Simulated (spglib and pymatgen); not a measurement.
Space group P6₃ (No. 173); a = 10.226 Å, b = 10.226 Å, c = 5.995 Å, α = 90.00°, β = 90.00°, γ = 120.00°

```json
[
 {"atom": "La", "site": "6c", "symmetry": "1", "x": "0.2334", "y": "0.3756", "z": "0.2563"},
 {"atom": "Al", "site": "2b", "symmetry": "3..", "x": "0.6667", "y": "0.3333", "z": "0.3367"},
 {"atom": "Fe", "site": "2a", "symmetry": "3..", "x": "0.0000", "y": "0.0000", "z": "0.4787"},
 {"atom": "S", "site": "6c", "symmetry": "1", "x": "0.2321", "y": "0.0890", "z": "0.2149"},
 {"atom": "S", "site": "6c", "symmetry": "1", "x": "0.5805", "y": "0.0998", "z": "0.4810"},
 {"atom": "S", "site": "2b", "symmetry": "3..", "x": "0.3333", "y": "0.6667", "z": "0.4669"}
]
```

Q: Generate every atomic position in the conventional cell.

A: 24 atoms, in fractional coordinates:

```tsv
atom	x	y	z
La	0.1422	0.7666	0.2563
La	0.2334	0.3756	0.2563
La	0.3756	0.1422	0.7563
La	0.6244	0.8578	0.2563
La	0.7666	0.6244	0.7563
La	0.8578	0.2334	0.7563
Al	0.3333	0.6667	0.8367
Al	0.6667	0.3333	0.3367
Fe	0.0000	0.0000	0.4787
Fe	0.0000	0.0000	0.9787
S	0.0890	0.8569	0.7149
S	0.1431	0.2321	0.7149
S	0.2321	0.0890	0.2149
S	0.7679	0.9110	0.7149
S	0.8569	0.7679	0.2149
S	0.9110	0.1431	0.2149
S	0.0998	0.5193	0.9810
S	0.4195	0.9002	0.9810
S	0.4807	0.5805	0.9810
S	0.5193	0.4195	0.4810
S	0.5805	0.0998	0.4810
S	0.9002	0.4807	0.4810
S	0.3333	0.6667	0.4669
S	0.6667	0.3333	0.9669
```

The structure is the DFT-relaxed one (GGA, GGA+U or r2SCAN) of Materials Project entry mp-1192315. By spglib and pymatgen, symprec 0.01 Å.
